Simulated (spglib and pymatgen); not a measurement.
A powder of TbBiRh is hexagonal.

Simulated powder pattern, Cu Kα, λ = 1.54184 Å (kinematic, ideal powder, no thermal factors, no anomalous dispersion; the 18 strongest lines at most, above 1 %, up to 2θ = 90°):

```tsv
2θ (°)	I/Imax (%)
32.50	100
35.30	57
35.99	44
41.02	35
42.75	21
45.49	21
49.80	8.1
53.28	5.9
55.20	8.8
59.33	21
60.74	6.5
62.90	20
65.98	28
69.73	6.0
75.79	9.1
75.91	6.2
77.40	5.8
85.43	9.1
```

Assign Miller indices and find the cell.

Centring P, a = b = 7.623 Å, c = 3.988 Å, α = β = 90.00°, γ = 120.00°. Lines: 32.50° (1 1 -2 1), 35.30° (2 0 -2 1), 35.99° (2 1 -3 0), 41.02° (3 0 -3 0), 42.75° (2 1 -3 1), 45.49° (0002), 49.80° (3 1 -4 0), 53.28° (2 2 -4 1), 55.20° (3 1 -4 1), 59.33° (2 1 -3 2), 60.74° (4 0 -4 1), 62.90° (3 0 -3 2), 65.98° (3 2 -5 1), 69.73° (3 1 -4 2), 75.79° (1 1 -2 3), 75.91° (5 0 -5 1), 77.40° (2 0 -2 3), 85.43° (5 1 -6 1). The structure behind the pattern has space group P-62m (No. 189); the lines alone need not fix it.

Structure: Materials Project mp-1205981, relaxed with DFT. By spglib and pymatgen, symprec 0.01 Å.
